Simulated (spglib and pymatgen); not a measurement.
Simulated powder pattern, Fe Kα, λ = 1.93735 Å (kinematic, ideal powder, no thermal factors, no anomalous dispersion; the 14 strongest lines at most, above 1 %, up to 2θ = 90°):

| 2θ (°) | I/Imax (%) |
|---|---|
| 35.83 | 20 |
| 37.29 | 48 |
| 40.32 | 60 |
| 40.69 | 68 |
| 41.65 | 100 |
| 44.43 | 32 |
| 51.88 | 22 |
| 52.98 | 25 |
| 53.62 | 13 |
| 68.36 | 25 |
| 75.93 | 11 |
| 78.09 | 19 |
| 79.51 | 25 |
| 89.93 | 17 |

### Question
Which structure gives this pattern?
A. Sm2Tl, P6₃/mmc (No. 194), a = b = 5.4979 Å, c = 6.8293 Å, α = β = 90.00°, γ = 120.00°
B. TlBr, Fm-3m (No. 225), a = b = c = 6.6841 Å, α = β = γ = 90.00°
C. Sm5Tl3, I4/mcm (No. 140), a = b = 12.4592 Å, c = 6.2983 Å, α = β = γ = 90.00°
D. SmTl, P4/mmm (No. 123), a = b = 3.6440 Å, c = 4.2518 Å, α = β = γ = 90.00°

### Answer
C, Sm5Tl3, I4/mcm (No. 140), a = b = 12.4592 Å, c = 6.2983 Å, α = β = γ = 90.00°

Other candidates: TlBr, DFT-relaxed, Materials Project mp-568560; Sm2Tl, DFT-relaxed, Materials Project mp-319; SmTl, DFT-relaxed, Materials Project mp-2541.

Structure: Materials Project mp-1188446, relaxed with DFT. (spglib and pymatgen; tolerance 0.01 Å.)
